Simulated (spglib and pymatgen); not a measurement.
Space group Pnnm (No. 58); a = 4.9182 Å, b = 5.6270 Å, c = 2.7154 Å, α = β = γ = 90.00°

```csv
atom,site,symmetry,x,y,z
Fe,2a,..2/m,0.0000,0.0000,0.0000
P,4g,..m,0.1710,0.3694,0.0000
```

### Question
Expand the sites to the full conventional cell.

### Answer
6 atoms, in fractional coordinates:

```
atom       x       y       z
----  ------  ------  ------
Fe    0.0000  0.0000  0.0000
Fe    0.5000  0.5000  0.5000
P     0.1710  0.3694  0.0000
P     0.3290  0.8694  0.5000
P     0.6710  0.1306  0.5000
P     0.8290  0.6306  0.0000
```

The structure is the DFT-relaxed one (GGA, GGA+U or r2SCAN) of Materials Project entry mp-20027. Analysis: spglib and pymatgen, 0.01 Å.
